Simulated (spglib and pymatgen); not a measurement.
```yaml
crystal:
  lattice:
    - [-7.63647, 2.99038, 2.87940]
    - [7.63647, -2.99038, 2.87940]
    - [7.63647, 2.99038, -2.87940]
  atoms:
    - { symbol: Sr, position: [0.47565, 0.88503, 0.36782] }
    - { symbol: Sr, position: [0.51721, 0.10783, 0.63218] }
    - { symbol: Sr, position: [0.47565, 0.60783, 0.09062] }
    - { symbol: Sr, position: [0.51721, 0.38503, 0.90938] }
    - { symbol: Sc, position: [0.00107, 0.50107, 0.50000] }
    - { symbol: Sc, position: [0.00107, 0.00107, 0.00000] }
    - { symbol: Ga, position: [0.89682, 0.71833, 0.67849] }
    - { symbol: Ga, position: [0.03984, 0.21833, 0.32151] }
    - { symbol: O, position: [0.99608, 0.76110, 0.25880] }
    - { symbol: O, position: [0.50230, 0.73728, 0.74120] }
    - { symbol: O, position: [0.99608, 0.23728, 0.73498] }
    - { symbol: O, position: [0.50230, 0.26110, 0.26502] }
    - { symbol: O, position: [0.95195, 0.37543, 0.28868] }
    - { symbol: O, position: [0.08675, 0.66327, 0.71132] }
    - { symbol: O, position: [0.95195, 0.16327, 0.07652] }
    - { symbol: O, position: [0.08675, 0.87543, 0.92348] }
    - { symbol: O, position: [0.80231, 0.89517, 0.40714] }
    - { symbol: O, position: [0.48803, 0.39517, 0.59286] }
```

Q: Convert this structure to an XYZ file.

A: 
```xyz
18
Lattice="-7.6365 2.9904 2.8794 7.6365 -2.9904 2.8794 7.6365 2.9904 -2.8794" Properties=species:S:1:pos:R:3 pbc="T T T"
Sr     5.9351    -0.1243     2.8588
Sr     1.7014     3.1147    -0.0206
Sr     1.7014    -0.1243     2.8588
Sr     5.9351     3.1147    -0.0206
Sc     7.6365     0.0000     0.0062
Sc     0.0000     0.0000     0.0062
Ga     3.8182     2.5627     2.6970
Ga     3.8182     0.4277    -0.1824
O      0.1819     1.4766     4.3144
O      7.4546     1.5138     1.4350
O     -0.1819     4.4670     1.4350
O      0.1819     1.5138     1.4350
O     -2.1981     2.5873     2.9908
O      9.8345     0.4031     0.1114
O     -5.4384     2.5873     2.9908
O     13.0748     0.4031     0.1114
O      3.8182     0.9398     3.7154
O      3.8182     2.0506     0.8360
```

The structure is the DFT-relaxed one (GGA, GGA+U or r2SCAN) of Materials Project entry mp-1105158. (spglib and pymatgen; tolerance 0.01 Å.)
